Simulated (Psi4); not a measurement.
dichlorodifluoromethane (CCl₂F₂), singlet, at a GFN2-xTB geometry. Base run: HF/STO-3G in Psi4.

Geometry (Å):
```xyz
5

F     -0.0757    -1.1844    -1.0079
C     -0.0277    -0.3389     0.0179
F     -0.1087    -1.0687     1.1272
Cl    -1.4052     0.7740    -0.0637
Cl     1.5126     0.5384    -0.0058
```
Charge 0, spin multiplicity 1.
All else is at Psi4's defaults (density fitting).

Each row names what was changed in the base input (with any setting that the change needs).

```tsv
change	basis functions	E (Eh)	dipole (D)
base	33	-1142.62752	1.00
basis = cc-pVTZ-DK; relativity = spin-free X2C (with scf_type pk)	158	-1158.86146	0.57
basis = cc-pVDZ-DK; relativity = spin-free X2C (with scf_type pk)	78	-1158.74158	0.57
basis = cc-pVDZ-DK; relativity = none (with scf_type pk)	78	-1155.00280	0.55
basis = cc-pVTZ-DK; relativity = none (with scf_type pk)	158	-1155.04200	0.57
```

Absolute energies of different levels of theory aren't comparable as measures of quality.

Basis sets contracted for a relativistic Hamiltonian are a mismatch without it, so the rows without relativity aren't non-relativistic limits. No row has spin-orbit coupling; sets with core potentials leave out the core electrons.
